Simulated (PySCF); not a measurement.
Gas-phase reaction: SiHCl2 + SiH3Cl ⇌ SiH2Cl + SiH2Cl2

Computed with PySCF (xtb for GFN2) and rigid-rotor harmonic-oscillator thermochemistry at 1 bar. † marks an energy on the PBE0/def2-TZVP geometry and frequencies; other levels use their own. 6-31G* has spherical d functions here. Open shells (unrestricted): SiHCl2 (multiplicity 2), SiH2Cl (multiplicity 2); the rest are closed-shell singlets. GFN2 has no spin-polarisation term. B3LYP is the form with VWN-RPA correlation. SiHCl2, SiH2Cl: computed as isolated molecules; such fragments, hydroxides, amides, oligomers or adducts are transient or little studied in the gas.

| level | ΔH°(298 K), kJ |
|---|---|
| B3LYP/6-31G* | 3 |
| GFN2-xTB | 1 |
| HF/def2-TZVP† | ___ |
| PBE0/def2-TZVP | 1 |
| r2SCAN/def2-TZVP† | ___ |

Q: What belongs in the gaps?

A: 
- HF/def2-TZVP†, ΔH°(298 K), kJ: -2
- r2SCAN/def2-TZVP†, ΔH°(298 K), kJ: 2
